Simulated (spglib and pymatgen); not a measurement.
Total pair distribution g(r) of the ideal crystal, all pairs weighted alike, broadened by a Gaussian of σ = 0.08 Å:

| r (Å) | g(r) |
|---|---|
| 1.5 | 0.00 |
| 1.6 | 0.02 |
| 1.7 | 0.32 |
| 1.8 | 1.17 |
| 1.9 | 1.54 |
| 2.0 | 1.64 |
| 2.1 | 1.06 |
| 2.2 | 0.59 |
| 2.3 | 1.03 |
| 2.4 | 0.73 |
| 2.5 | 0.28 |
| 2.6 | 0.54 |
| 2.7 | 1.76 |
| 2.8 | 2.43 |
| 2.9 | 2.29 |
| 3.0 | 1.48 |
| 3.1 | 0.86 |
| 3.2 | 0.59 |
| 3.3 | 0.40 |
| 3.4 | 0.22 |
| 3.5 | 0.12 |
| 3.6 | 0.28 |
| 3.7 | 1.02 |
| 3.8 | 1.63 |
| 3.9 | 1.82 |
| 4.0 | 1.71 |
| 4.1 | 0.85 |
| 4.2 | 0.59 |
| 4.3 | 0.80 |
| 4.4 | 0.84 |
| 4.5 | 1.08 |
| 4.6 | 1.16 |
| 4.7 | 0.93 |
| 4.8 | 0.86 |
| 4.9 | 1.04 |
| 5.0 | 1.07 |
| 5.1 | 0.98 |
| 5.2 | 1.00 |
| 5.3 | 0.90 |
| 5.4 | 1.13 |
| 5.5 | 1.53 |
| 5.6 | 1.38 |
| 5.7 | 1.01 |
| 5.8 | 0.80 |
| 5.9 | 0.68 |
| 6.0 | 0.73 |

Problem. Which structure gives this pair distribution?
(A) YbWBrO4, P-1 (No. 2), a = 6.6290 Å, b = 7.3058 Å, c = 11.8234 Å, α = 75.12°, β = 76.19°, γ = 86.10°
(B) KPr(WO4)2, C2/m (No. 12), a = 10.4126 Å, b = 11.0003 Å, c = 7.6278 Å, α = γ = 90.00°, β = 125.86°
(C) KYb(WO4)2, C2/c (No. 15), a = 11.2146 Å, b = 10.8467 Å, c = 7.4875 Å, α = γ = 90.00°, β = 131.01°
(D) YbCu(WO4)2, P2/c (No. 13), a = 5.0622 Å, b = 6.0346 Å, c = 10.8319 Å, α = γ = 90.00°, β = 114.49°

Solution. C, KYb(WO4)2, C2/c (No. 15), a = 11.2146 Å, b = 10.8467 Å, c = 7.4875 Å, α = γ = 90.00°, β = 131.01°

Other candidates: YbWBrO4, DFT-relaxed, Materials Project mp-1192841; YbCu(WO4)2, DFT-relaxed, Materials Project mp-16867; KPr(WO4)2, DFT-relaxed, Materials Project mp-1211425.

Coordinates from mp-17870 of the Materials Project (computed, not measured). Analysis: spglib and pymatgen, 0.01 Å.
